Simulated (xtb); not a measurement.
Si(Me)(SiH3) (CH6Si2), SMILES C[Si][SiH3] (connectivity only; charge and spin as stated), neutral, multiplicity 1. All values are semi-empirical tight-binding results from xtb (GFN2-xTB unless named), good for trends rather than for accurate numbers. Coordinates come from a GFN2-xTB optimisation.

Optimised geometry:

```xyz
9

Si     0.7574     0.1767     0.6162
C      0.4300     1.9633    -0.0338
H     -0.5835     2.2865     0.2002
H      0.5496     2.0204    -1.1150
H      1.1104     2.6900     0.4057
Si    -0.7789    -1.1662    -0.4338
H      0.0006    -2.2630    -1.0401
H     -1.8002    -0.8682    -1.4550
H     -1.5563    -1.7920     0.6541
```
Charge 0, spin multiplicity 1.

**Question.** Estimate the properties. (Estimate from the structure and the level; the computed values follow.)

**Answer.** 
The orbital gap is 1.76 eV and the dipole moment is 1.57 D. The zero-point energy comes out as 37.1 kcal/mol and the G − E(el) at 298.15 K (modified RRHO) is 18.5 kcal/mol. The static polarisability (D4 model) is 76.9 bohr³ and the solvation energy, GFN2-xTB/ALPB(water) comes out as -1.1 kcal/mol. The solvation energy, GFN2-xTB/ALPB(ch2cl2) comes out as -2.2 kcal/mol.

Computed atomic charges and the Wiberg bond orders between heavy atoms:
charges (e) Si1 0.29, C2 -0.20, H3 0.02, H4 0.02, H5 0.01, Si6 0.33, H7 -0.18, H8 -0.11, H9 -0.18. Bond orders Si1–C2 0.97, Si1–Si6 1.15.
